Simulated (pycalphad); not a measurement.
Source of the numbers: pycalphad with the COST 507 light-alloy database (1999); pressure 1 atm. These are 1990s assessments: newer ones move some temperatures and phases.

Al-1.663Zn-1.251Sn (wt.%): equilibrium cooling sequence

```
T (K)  phases above    phases below
-----  ------------  --------------
928.9        liquid    fcc + liquid
497.4  fcc + liquid  bct (Sn) + fcc
```

Changes were sought between steps of 25 K, so a narrower field can be missed.
